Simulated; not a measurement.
# Dielectric response of CaTiO3 (001), TiO2 faces films

Wanted: ε of perovskite CaTiO3 (001), TiO2 faces by finite fields on slabs, and the band edges against the vacuum where run.

Method: plane-wave DFT, PBEsol, built-in PAW.

## 1. The starting structure

The cell holds 13 atoms: 3 Ti, 8 O and 2 Ca. Its edges and angles: a = 3.830 Å, b = 3.830 Å, c = 25.660 Å, α = 90.0°, β = 90.0°, γ = 90.0°. It derives from CaTiO3 (perovskite CaTiO3). Vacuum lies along c.

Coordinates:

```cif
data_structure
_symmetry_space_group_name_H-M 'P 1'
_symmetry_Int_Tables_number 1
_cell_length_a 3.8300
_cell_length_b 3.8300
_cell_length_c 25.6600
_cell_angle_alpha 90.000
_cell_angle_beta 90.000
_cell_angle_gamma 90.000
_cell_volume 376.40
loop_
_atom_site_label
_atom_site_type_symbol
_atom_site_fract_x
_atom_site_fract_y
_atom_site_fract_z
_atom_site_occupancy
Ti1 Ti 0.50000 0.50000 0.35074 1
O2 O 0.00000 0.50000 0.35074 1
O3 O 0.50000 0.00000 0.35074 1
Ca4 Ca 0.00000 0.00000 0.42537 1
O5 O 0.50000 0.50000 0.42537 1
Ti6 Ti 0.50000 0.50000 0.50000 1
O7 O 0.00000 0.50000 0.50000 1
O8 O 0.50000 0.00000 0.50000 1
Ca9 Ca 0.00000 0.00000 0.57463 1
O10 O 0.50000 0.50000 0.57463 1
Ti11 Ti 0.50000 0.50000 0.64926 1
O12 O 0.00000 0.50000 0.64926 1
O13 O 0.50000 0.00000 0.64926 1
```

## 2. Relaxation, 13 atoms, units 2

The structure is relaxed first, because levels and dipoles at a surface follow the positions of the outer atoms.

input.yaml

```yaml
crystal:
  lattice:
    - [3.83, 0.0, 0.0]
    - [0.0, 3.83, 0.0]
    - [0.0, 0.0, 25.66]
  atoms:
    - { symbol: Ti, position: [0.5, 0.5, 0.3507404521] }
    - { symbol: O, position: [0.0, 0.5, 0.3507404521] }
    - { symbol: O, position: [0.5, 0.0, 0.3507404521] }
    - { symbol: Ca, position: [0.0, 0.0, 0.425370226] }
    - { symbol: O, position: [0.5, 0.5, 0.425370226] }
    - { symbol: Ti, position: [0.5, 0.5, 0.5] }
    - { symbol: O, position: [0.0, 0.5, 0.5] }
    - { symbol: O, position: [0.5, 0.0, 0.5] }
    - { symbol: Ca, position: [0.0, 0.0, 0.574629774] }
    - { symbol: O, position: [0.5, 0.5, 0.574629774] }
    - { symbol: Ti, position: [0.5, 0.5, 0.6492595479] }
    - { symbol: O, position: [0.0, 0.5, 0.6492595479] }
    - { symbol: O, position: [0.5, 0.0, 0.6492595479] }
kpoints:
  mp_grid: { grid: [8, 8, 1] }
hamiltonian:
  xc: pbesol
scf:
  occupations: { method: fixed }
  convergence: { dr2_threshold: 1.0e-09 }
efield:
  axis: 3
  dipole_correction: true
  ramp_position: 0.97
  ramp_width: 0.06
relax:
  f_tol: 0.003
  max_steps: 100
output:
  eigenvalues: true
  write_potential: true
  write_density: true
  volumetric_format: npy
```

Command:

```console
dft run input.yaml --threads 4 --pin off --max-ram 12288MiB --backend cpu --events-out ev --progress --plain --runs-dir out
```

Numbers of over 12 decimals in the logs are rounded to 6 here.

The program printed:

```text
Engine: dft, aarch64-unknown-linux-gnu
Pseudopotentials: kind: paw
Pseudopotential: Ti, paw, valence charge 12, recommended cutoff 420 eV (normal), Ti.paw
Pseudopotential: O, paw, valence charge 6, recommended cutoff 420 eV (normal), O.paw
Pseudopotential: Ca, paw, valence charge 10, recommended cutoff 420 eV (normal), Ca.paw
Functional definition: PBEsol
  exchange = pbesol_x
  correlation = pbesol_c
Crystal: 13 atoms, lattice volume = 376.404 Å³
Basis set: ecut = 420 eV, 7341 PW (Γ), exchange–correlation on 54×54×360 points (8 copies of the dense FFT grid, shifted against one another)
Bands: 65, of which v1, the nominal top of the filled ones, is band 52 counted from 1 (51 counted from 0)
Symmetry: 8 space group operations
k-points: 15 of 64
Non-local potential: Ti, projectors of the file, l = 0: 3, l = 1: 2, l = 2: 3, l = 3: 1
Non-local potential: O, projectors of the file, l = 0: 2, l = 1: 2, l = 2: 1
Non-local potential: Ca, projectors of the file, l = 0: 3, l = 1: 2, l = 2: 2
PAW form: soft (Blöchl's): semilocal exchange-correlation on the pseudo side does not see the compensation charge
PAW frozen core: Ti, regenerated for the run's functional, and the local potential with it (the file was generated under x = pbe(κ = 0.804, μ = 0.219515), c = pbe(β = 0.066725))
PAW frozen core: O, regenerated for the run's functional, and the local potential with it (the file was generated under x = pbe(κ = 0.804, μ = 0.219515), c = pbe(β = 0.066725))
PAW frozen core: Ca, regenerated for the run's functional, and the local potential with it (the file was generated under x = pbe(κ = 0.804, μ = 0.219515), c = pbe(β = 0.066725))
PAW one-centre angular grid: Ti, 590 points (default); XC on 64 Gauss nodes
PAW one-centre angular grid: O, 110 points (default); XC on 64 Gauss nodes
PAW one-centre angular grid: Ca, 110 points (default); XC on 64 Gauss nodes
Initial density: superposition of atomic densities (neutral atoms: chi_scale 0, normalization atom), corrected by the library's trained network
Initial wavefunctions: pseudopotential atomic-orbital guess
Functional: x = pbesol(κ = 0.804, μ = 0.123457), c = pbesol(β = 0.046)
SCF iter   1: F=—  HF=-15514.565546 eV  |F-HF|=—  |Δ(HF+E_count)|=         —  Δρ=9.81e-3  dr2=3.34e-1  ethr=1.77e-3  p=-0.000 e·Å  D=-2.34e-14 V/Å  ΔV_dip=0.00 eV  dr2_dipole=1.65e-7  V_vac-E_F(+/−)=4.41/4.41 eV  ⟨swp⟩=5.1  Hψ=3586  notcnv=0  defer=154
efield: sawtooth ramp at fractional position 0.9700 (set: `efield.ramp_position`, or a place that a band, a saddle search or an elastic batch's reference lends), width 0.0600; the density the first Hamiltonian is built on has a dipole p = -0.000 e·Å; the dipole correction subtracts the counter field D = -2.34e-14 V/Å, which shifts the + side's vacuum level by +0.00 eV against the − side's; the planar-averaged density in the ramp window peaks in size at 3.5e-6 e/Å³
preconditioner: auto → Resta (q_TF=auto, 2.202 Å⁻¹)  ε∞=2.9  [insulator: Δε(μ)=0.712 eV  Ē_g=12.115 eV  n_scr=60 (ndim 8)  ℏωp=16.7 eV  f_vac=0.583  ε∞_Penn≈2.9  vacuum switching on, ρ_ref=1.1e-2 e/Å³]
SCF iter   2: F=—  HF=-15514.512804 eV  |F-HF|=—  |Δ(HF+E_count)|=   5.27e-2  Δρ=5.96e-3  dr2=1.32e-1  ethr=3.21e-4  p=0.000 e·Å  D=6.95e-5 V/Å  ΔV_dip=-0.00 eV  dr2_dipole=1.93e-7  V_vac-E_F(+/−)=4.67/4.67 eV  ⟨swp⟩=2.0  Hψ=1636  notcnv=0  defer=156
density mixer auto → msr1: gapped (density of states about μ 0.08 of a free-electron gas's, 60 screened modes)
SCF iter   3: F=—  HF=-15514.489330 eV  |F-HF|=—  |Δ(HF+E_count)|=   2.35e-2  Δρ=1.56e-3  dr2=8.88e-3  ethr=1.27e-4  p=0.000 e·Å  D=2.35e-5 V/Å  ΔV_dip=-0.00 eV  dr2_dipole=2.22e-8  V_vac-E_F(+/−)=4.55/4.55 eV  ⟨swp⟩=2.3  Hψ=1336  notcnv=0  defer=160
SCF iter   4: F=—  HF=-15514.488225 eV  |F-HF|=—  |Δ(HF+E_count)|=   1.11e-3  Δρ=5.76e-4  dr2=1.20e-3  ethr=8.53e-6  p=-0.000 e·Å  D=-8.93e-6 V/Å  ΔV_dip=0.00 eV  dr2_dipole=4.95e-9  V_vac-E_F(+/−)=4.58/4.58 eV  ⟨swp⟩=2.6  Hψ=1364  notcnv=0  defer=164
SCF iter   5: F=—  HF=-15514.488212 eV  |F-HF|=—  |Δ(HF+E_count)|=   1.25e-5  Δρ=2.93e-4  dr2=2.07e-4  ethr=1.15e-6  p=-0.000 e·Å  D=-2.12e-6 V/Å  ΔV_dip=0.00 eV  dr2_dipole=1.66e-10  V_vac-E_F(+/−)=4.57/4.57 eV  ⟨swp⟩=2.0  Hψ=1363  notcnv=0  defer=164
SCF iter   6: F=—  HF=-15514.488275 eV  |F-HF|=—  |Δ(HF+E_count)|=   6.26e-5  Δρ=8.88e-5  dr2=2.56e-5  ethr=1.99e-7  p=0.000 e·Å  D=4.16e-6 V/Å  ΔV_dip=-0.00 eV  dr2_dipole=9.71e-10  V_vac-E_F(+/−)=4.57/4.57 eV  ⟨swp⟩=2.0  Hψ=1339  notcnv=0  defer=134
SCF iter   7: F=—  HF=-15514.488261 eV  |F-HF|=—  |Δ(HF+E_count)|=   1.37e-5  Δρ=3.19e-5  dr2=2.27e-6  ethr=2.46e-8  p=-0.000 e·Å  D=-1.35e-7 V/Å  ΔV_dip=0.00 eV  dr2_dipole=3.23e-14  V_vac-E_F(+/−)=4.57/4.57 eV  ⟨swp⟩=2.1  Hψ=1325  notcnv=0  defer=120
SCF iter   8: F=—  HF=-15514.487781 eV  |F-HF|=—  |Δ(HF+E_count)|=   4.80e-4  Δρ=1.64e-5  dr2=9.72e-7  ethr=2.18e-9  p=-0.000 e·Å  D=-4.12e-7 V/Å  ΔV_dip=0.00 eV  dr2_dipole=4.52e-12  V_vac-E_F(+/−)=4.57/4.57 eV  ⟨swp⟩=2.1  Hψ=1547  notcnv=0  defer=112
SCF iter   9: F=—  HF=-15514.487781 eV  |F-HF|=—  |Δ(HF+E_count)|=   2.16e-8  Δρ=4.87e-6  dr2=7.32e-8  ethr=9.35e-10  p=-0.000 e·Å  D=-1.48e-7 V/Å  ΔV_dip=0.00 eV  dr2_dipole=1.56e-13  V_vac-E_F(+/−)=4.57/4.57 eV  ⟨swp⟩=2.0  Hψ=1323  notcnv=0  defer=112
SCF iter  10: F=—  HF=-15514.487781 eV  |F-HF|=—  |Δ(HF+E_count)|=   1.28e-7  Δρ=1.73e-6  dr2=1.24e-8  ethr=7.04e-11  p=-0.000 e·Å  D=-8.29e-8 V/Å  ΔV_dip=0.00 eV  dr2_dipole=2.59e-13  V_vac-E_F(+/−)=4.57/4.57 eV  ⟨swp⟩=2.5  Hψ=1382  notcnv=0  defer=112
SCF iter  11: F=—  HF=-15514.487781 eV  |F-HF|=—  |Δ(HF+E_count)|=   1.82e-8  Δρ=1.09e-6  dr2=4.88e-9  ethr=1.19e-11  p=0.000 e·Å  D=2.32e-8 V/Å  ΔV_dip=-0.00 eV  dr2_dipole=4.80e-13  V_vac-E_F(+/−)=4.57/4.57 eV  ⟨swp⟩=2.0  Hψ=1365  notcnv=0  defer=112
SCF iter  12: F=-15514.487781 eV  HF=-15514.487781 eV  |F-HF|=7.00e-10  |Δ(HF+E_count)|=  5.17e-10  Δρ=4.54e-7  dr2=7.65e-10  ethr=1.00e-12  p=-0.000 e·Å  D=-7.86e-8 V/Å  ΔV_dip=0.00 eV  dr2_dipole=5.92e-13  V_vac-E_F(+/−)=4.57/4.57 eV  ⟨swp⟩=27.1  Hψ=9040  notcnv=0
SCF 1 converged in 12 iterations: F = -15514.487781 eV  dr2 = 7.65e-10
  greatest PAW one-centre occupation: 0.999 electrons in one spin orbital (limit 2), on the Ti atom at site 5 (counted from 0), in its partial waves of l = 0
relax step   1: F+E_penalty+E_count = -15514.48778099 eV  Δ(F+E_penalty+E_count) = +0.000e0 eV  max|allowed force component| = 1.819e0 eV/Å  Δτ_max = 0.0000 Å  (12 SCF iters, accepted)
Initial density: handed on by an earlier stage of this run
Initial wavefunctions: those handed on with the density
[...]
relax step   4: F+E_penalty+E_count = -15514.80882613 eV  Δ(F+E_penalty+E_count) = -1.139e-1 eV  max|allowed force component| = 7.303e-2 eV/Å  Δτ_max = 0.0404 Å  (12 SCF iters, accepted)
[...]
relax step   5: F+E_penalty+E_count = -15514.80938562 eV  Δ(F+E_penalty+E_count) = -5.595e-4 eV  max|allowed force component| = 2.037e-2 eV/Å  Δτ_max = 0.0056 Å  (9 SCF iters, accepted)
SCF iter   1: F=—  HF=-15514.810032 eV  |F-HF|=—  |Δ(HF+E_count)|=         —  Δρ=1.41e-4  dr2=2.52e-4  ethr=1.59e-6  p=0.000 e·Å  D=1.71e-7 V/Å  ΔV_dip=-0.00 eV  dr2_dipole=3.20e-12  V_vac-E_F(+/−)=5.14/5.14 eV  ⟨swp⟩=2.0  Hψ=1612  notcnv=0  defer=156
efield: sawtooth ramp at fractional position 0.9700 (set: `efield.ramp_position`, or a place that a band, a saddle search or an elastic batch's reference lends), width 0.0600; the density the first Hamiltonian is built on has a dipole p = 0.000 e·Å; the dipole correction subtracts the counter field D = 1.71e-7 V/Å, which shifts the + side's vacuum level by -0.00 eV against the − side's; the planar-averaged density in the ramp window peaks in size at 4.2e-7 e/Å³
preconditioner: auto → Resta (q_TF=auto, 2.202 Å⁻¹)  ε∞=2.9  [insulator: Δε(μ)=1.485 eV  Ē_g=12.255 eV  n_scr=60 (ndim 8)  ℏωp=16.7 eV  f_vac=0.587  ε∞_Penn≈2.9  vacuum switching on, ρ_ref=1.1e-2 e/Å³]
SCF iter   2: F=—  HF=-15514.809971 eV  |F-HF|=—  |Δ(HF+E_count)|=   6.07e-5  Δρ=8.39e-5  dr2=3.72e-5  ethr=2.43e-7  p=-0.000 e·Å  D=-1.49e-7 V/Å  ΔV_dip=0.00 eV  dr2_dipole=2.32e-13  V_vac-E_F(+/−)=5.15/5.15 eV  ⟨swp⟩=2.0  Hψ=1419  notcnv=0  defer=88  κ⁻¹=1.0e0(r=1)
density mixer auto → broyden: gapped, where msr1 would fit the directions that read negative (density of states about μ 0.07 of a free-electron gas's, 60 screened modes)
SCF iter   3: F=—  HF=-15514.809953 eV  |F-HF|=—  |Δ(HF+E_count)|=   1.81e-5  Δρ=5.43e-5  dr2=1.58e-5  ethr=3.57e-8  p=-0.000 e·Å  D=-6.16e-8 V/Å  ΔV_dip=0.00 eV  dr2_dipole=9.71e-14  V_vac-E_F(+/−)=5.15/5.15 eV  ⟨swp⟩=2.0  Hψ=1347  notcnv=0  defer=84  κ⁻¹=1.9e-1(r=2)
SCF iter   4: F=—  HF=-15514.809961 eV  |F-HF|=—  |Δ(HF+E_count)|=   8.25e-6  Δρ=1.55e-5  dr2=8.05e-7  ethr=1.52e-8  p=-0.000 e·Å  D=-9.04e-8 V/Å  ΔV_dip=0.00 eV  dr2_dipole=1.77e-15  V_vac-E_F(+/−)=5.15/5.15 eV  ⟨swp⟩=2.0  Hψ=1311  notcnv=0  defer=84  κ⁻¹=1.1e-2(r=3)
SCF iter   5: F=—  HF=-15514.809470 eV  |F-HF|=—  |Δ(HF+E_count)|=   4.91e-4  Δρ=6.05e-6  dr2=1.36e-7  ethr=7.74e-10  p=-0.000 e·Å  D=-9.93e-8 V/Å  ΔV_dip=0.00 eV  dr2_dipole=7.48e-15  V_vac-E_F(+/−)=5.15/5.15 eV  ⟨swp⟩=2.0  Hψ=1306  notcnv=0  defer=84  κ⁻¹=1.1e-3(r=4)
SCF iter   6: F=—  HF=-15514.809470 eV  |F-HF|=—  |Δ(HF+E_count)|=   1.65e-8  Δρ=2.94e-6  dr2=2.41e-8  ethr=1.31e-10  p=-0.000 e·Å  D=-1.16e-7 V/Å  ΔV_dip=0.00 eV  dr2_dipole=3.13e-16  V_vac-E_F(+/−)=5.15/5.15 eV  ⟨swp⟩=2.0  Hψ=1331  notcnv=0  defer=84  κ⁻¹=2.3e-4(r=5)
SCF iter   7: F=—  HF=-15514.809470 eV  |F-HF|=—  |Δ(HF+E_count)|=   7.57e-9  Δρ=9.26e-7  dr2=2.83e-9  ethr=2.31e-11  p=-0.000 e·Å  D=-1.17e-7 V/Å  ΔV_dip=0.00 eV  dr2_dipole=1.02e-14  V_vac-E_F(+/−)=5.15/5.15 eV  ⟨swp⟩=2.1  Hψ=1307  notcnv=0  defer=84  κ⁻¹=1.2e-5(r=6)
SCF iter   8: F=-15514.809470 eV  HF=-15514.809470 eV  |F-HF|=3.07e-10  |Δ(HF+E_count)|=   2.72e-9  Δρ=3.24e-7  dr2=3.08e-10  ethr=1.00e-12  p=-0.000 e·Å  D=-8.74e-8 V/Å  ΔV_dip=0.00 eV  dr2_dipole=7.10e-15  V_vac-E_F(+/−)=5.15/5.15 eV  ⟨swp⟩=15.3  Hψ=6611  notcnv=0
SCF 6 converged in 8 iterations: F = -15514.809470 eV  dr2 = 3.08e-10
relax step   6: F+E_penalty+E_count = -15514.80947004 eV  Δ(F+E_penalty+E_count) = -8.442e-5 eV  max|allowed force component| = 1.110e-3 eV/Å  Δτ_max = 0.0021 Å  (8 SCF iters, accepted)
WARN: The output density's exchange-correlation potential varies sharply where the density is thin. Do not read a vacuum level from v_tot or v_xc, or from such a field of the output density. On a cell that repeats whose density bears no net charge and no dipole along the vacuum's axis use v_es (v_loc + v_h of the components); under efield.dipole_correction with no amplitude use v_es + v_field, which holds any externa [...]
SCF converged after 8 iterations
Stability not checked: this state was not tested for a lower state beside it, because the mixer in use, unlike msr1, does not test its closes by its own steps (another_mixer; see scf.mixing.algorithm and scf.lower_state_search)
Free energy (F): -15514.809470 eV
Harris-Foulkes:  -15514.809470 eV  (|F-HF|=3.07e-10)
Internal energy: -15514.809470 eV  (E = F + TS)
E sigma→0 (E₀):  -15514.809470 eV
Fermi energy:    0.531639 eV
Dipole field:    D = -0.000000 V/Å  (p = -0.000000 e·Å, saw-weighted, corrected)
Work function:   Φ+ = 5.1520 eV   Φ− = 5.1520 eV
Levels:          The Fermi level and band energies are counted from a zero that moves with the ramp; work functions are not
--- Per-component energies (eV) ---
  E_band       = -1690.365616
  E_kinetic    = 2775.855831
  E_local      = -115592.261592  (includes V_loc(G=0)·N_el)
  E_nonlocal   = 526.627058
  E_hartree    = 56487.667140
  E_xc         = -1150.480764
  E_vxc        = -1460.860293  (∫ρ·V_xc dr)
  E_paw        = -5952.333298  (= ΣΔE_a)
  E_vpaw       = -915.084541  (= ΣTr[D̂ρ^β])
  E_aug_tail   = 0.019994  (compensation charges beyond the density's cutoff)
  E_efield     = 0.000000  (sawtooth field / dipole correction)
  E_vefield    = -0.000000  (∫n·V_field dr)
  E_ewald      = 47389.158116
  E_core_change = 0.938045  (= ΣΔE_core)
  E_smearing   = -0.000000  (= −TS)
  E_closure    = -0.000000  (closes the sum)
  Σ components = -15514.809470   (vs F -15514.809470, Δ=0.00e0)
--- Forces (eV/Å), atoms counted from 1 ---
  atom   1  Ti     0.00000000    -0.00000000     0.00091385
  atom   2  O     -0.00000000    -0.00000000    -0.00110935
  atom   3  O      0.00000000    -0.00000000    -0.00110935
  atom   4  Ca    -0.00000000    -0.00000000    -0.00093152
  atom   5  O      0.00000000    -0.00000000     0.00083322
  atom   6  Ti     0.00000000    -0.00000000     0.00000207
  atom   7  O      0.00000000     0.00000000     0.00000003
  atom   8  O      0.00000000     0.00000000     0.00000003
  atom   9  Ca     0.00000000     0.00000000     0.00093395
  atom  10  O     -0.00000000     0.00000000    -0.00084120
  atom  11  Ti    -0.00000000     0.00000000    -0.00091078
  atom  12  O      0.00000000     0.00000000     0.00110963
  atom  13  O     -0.00000000     0.00000000     0.00110963
  max |Σ_I F_I| component: 1.93e-7 eV/Å
--- Band table (eV; the first three rows and the last of 15) ---
  k-point 0: bands = [... 48 lower, -0.2300, -0.2300, -0.2037, -0.2037, 2.0154, 2.0154, 2.1008, 2.1802, ... 9 higher]
  k-point 1: bands = [... 48 lower, -0.5696, -0.5465, -0.4783, -0.4492, 2.0248, 2.3529, 2.4992, 2.5691, ... 9 higher]
  k-point 2: bands = [... 48 lower, -0.8947, -0.8858, -0.8088, -0.7184, 2.0708, 2.9489, 3.0858, 3.2872, ... 9 higher]
  k-point 14: bands = [... 48 lower, -0.3144, 0.4211, 0.5131, 0.5316, 4.1101, 4.1101, 4.3379, 4.3379, ... 9 higher]
--- Relaxed structure (6 steps of the walk, 5 accepted, 0 SCFs on fresh bases) ---
  F+E_penalty+E_count = -15514.80947004 eV   max|allowed force component| = 1.110e-3 eV/Å
  atoms:
    - { symbol: Ti, position: [0.500000, 0.500000, 0.354167] }
    - { symbol: O, position: [7.276882812428195e-19, 0.500000, 0.351299] }
    - { symbol: O, position: [0.500000, 0, 0.351299] }
    - { symbol: Ca, position: [-9.74692827142429e-18, 0, 0.417882] }
    - { symbol: O, position: [0.500000, 0.500000, 0.424477] }
    - { symbol: Ti, position: [0.500000, 0.500000, 0.500000] }
    - { symbol: O, position: [0, 0.500000, 0.500000] }
    - { symbol: O, position: [0.500000, 0, 0.500000] }
    - { symbol: Ca, position: [9.746913461792163e-18, 0, 0.582118] }
    - { symbol: O, position: [0.500000, 0.500000, 0.575523] }
    - { symbol: Ti, position: [0.500000, 0.500000, 0.645833] }
    - { symbol: O, position: [-7.276903361818746e-19, 0.500000, 0.648701] }
    - { symbol: O, position: [0.500000, 0, 0.648701] }
```

Wall time 80 s (4 threads of Arm Neoverse V1, shared host); peak memory 1 GiB.

Step by step:

```
step  energy less that of the first step (eV)  largest force component (eV/Å)
   1                                   0.0000                          1.8187
   2                                  -0.2071                          1.8878
   3                                   0.3126                          5.5055
   4                                  -0.3210                          0.0730
   5                                  -0.3216                          0.0204
   6                                  -0.3217                          0.0011
```

Relaxation step 3 was tried and not accepted.

Forces are held to the 8 operations that the run works with; a distortion that breaks them can't arise in this run.

The atoms that moved most (Å):

```
atom     dx     dy      dz  length
 Ca4  0.000  0.000  -0.192   0.192
 Ca9  0.000  0.000   0.192   0.192
 Ti1  0.000  0.000   0.088   0.088
Ti11  0.000  0.000  -0.088   0.088
 O10  0.000  0.000   0.023   0.023
  O5  0.000  0.000  -0.023   0.023
 O12  0.000  0.000  -0.014   0.014
 O13  0.000  0.000  -0.014   0.014
```

Numbers from this step:

* gap on the k-mesh: 1.484 eV
* dipole along the normal: -3.54e-7 e·Å
* ionisation energy, upper face: 5.152 eV
* electron affinity, upper face: 3.668 eV

Running mean over 3.83 Å of the planar mean; the ramp of the sawtooth is left out. Table of electron's electrostatic potential energy less the highest filled level by z:

```
z (Å)  electron's electrostatic potential energy less the highest filled level (eV)
  3.0                                                                          5.15
  3.5                                                                          5.15
  4.0                                                                          5.15
  4.5                                                                          5.15
  5.0                                                                          5.15
  5.5                                                                          5.13
  6.0                                                                          5.06
  6.5                                                                          4.69
  7.0                                                                          3.15
  7.5                                                                          1.09
  8.0                                                                        -0.141
  8.5                                                                         -1.29
  9.0                                                                         -3.15
  9.5                                                                         -4.62
 10.0                                                                         -5.13
 10.5                                                                         -5.41
 11.0                                                                         -5.51
 11.5                                                                         -5.37
 12.0                                                                         -5.03
 12.5                                                                         -4.46
 13.0                                                                         -4.33
 13.5                                                                         -4.86
 14.0                                                                         -5.28
 14.5                                                                         -5.49
 15.0                                                                         -5.46
 15.5                                                                         -5.23
 16.0                                                                         -4.85
 16.5                                                                         -3.73
 17.0                                                                         -1.83
 17.5                                                                        -0.445
 18.0                                                                         0.590
 18.5                                                                          2.46
 19.0                                                                          4.35
 19.5                                                                          5.01
 20.0                                                                          5.12
 20.5                                                                          5.15
 21.0                                                                          5.15
 21.5                                                                          5.15
 22.0                                                                          5.15
 22.5                                                                          5.15
```

The relaxation took 6 steps and lowered the energy by 0.32 eV; the largest force on the free atoms ends at 0.0011 eV/Å.

The gap is 1.48 eV, with the valence edge 5.15 eV and the conduction edge 3.67 eV under the upper vacuum level.

(Continued in part 2 of 4.)

[Logs are printed without paths, hosts, clocks, repeated set-up lines and the standing remarks that a program may print on its own settings, such as how far it seeks lower states.]

[Hosts, paths, dates, database ids (printed as entryN), source tags and the programs' standing remarks are cut or masked in the printed files.]

[Maps of the electrostatic potential energy from the program leave out the sawtooth potential of an applied field or a dipole correction, so their vacuum need not be flat; planar profiles and work functions include it.]
